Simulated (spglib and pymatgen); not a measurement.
# PrSi2Ag: a form to analyse

This cell was written in a non-standard basis with a shifted origin.

```
PrSi2Ag
1.0
    4.28247     0.00000     4.25746
    0.00000    17.47940     0.00000
   -2.14124     8.73970     0.00000
Ag Pr Si
2 2 4
Cartesian
 -0.32369   8.20894   0.18695
  1.81754   8.27990   2.31568
  1.81754  14.32079   2.31568
 -0.32369   2.16806   0.18695
  1.81754   3.31628   2.31568
 -0.32369  13.17256   0.18695
 -0.32369  15.49977   0.18695
  1.81754  18.46847   2.31568
```

Problem. Reduce this cell to its standard setting and name the space group.

Solution. Orthorhombic, point group mmm, Pearson symbol oS16; the primitive cell holds 8 atoms. Sites, in one of the equivalent choices of origin:

Space group Cmcm (No. 63); a = 4.2825 Å, b = 17.4794 Å, c = 4.2575 Å, α = β = γ = 90.00°

```
atom  site  symmetry       x       y       z
----  ----  --------  ------  ------  ------
Pr      4c       m2m  0.0000  0.4024  0.2500
Si      4c       m2m  0.0000  0.0319  0.2500
Si      4c       m2m  0.0000  0.1651  0.2500
Ag      4c       m2m  0.0000  0.7480  0.2500
```

Structure: Materials Project mp-1025554, relaxed with DFT. By spglib and pymatgen, symprec 0.01 Å.
